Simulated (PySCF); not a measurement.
Gas-phase reaction: 2 AlCH3 + C2H2 (acetylene) ⇌ 2 AlH3 + C4H2

Method: PySCF energies plus ideal-gas RRHO corrections (1 bar). † marks an energy on the PBE0/def2-TZVP geometry and frequencies. MP2 and CCSD(T) freeze the core. All species are closed-shell singlets. B3LYP is the form with VWN-RPA correlation. AlCH3, AlH3: computed as isolated molecules; such fragments, hydroxides, amides, oligomers or adducts are transient or little studied in the gas. MP2 isn't extrapolated to the basis-set limit. CCSD(T) isn't extrapolated to the basis-set limit.

CCSD(T)/def2-TZVPP† gives ΔH°(298 K) = 133 kJ.

Q: What do PBE/def2-TZVP†, B3LYP/def2-TZVP†, MP2/def2-TZVPP† give?

A: PBE/def2-TZVP†: 128 kJ; B3LYP/def2-TZVP†: 110 kJ; MP2/def2-TZVPP†: 107 kJ. For scale, ΔH°(298 K) is 133 kJ at this level, 142 kJ at ωB97M-V/def2-TZVP†, and runs from -346 to 163 kJ over the 20 levels computed.
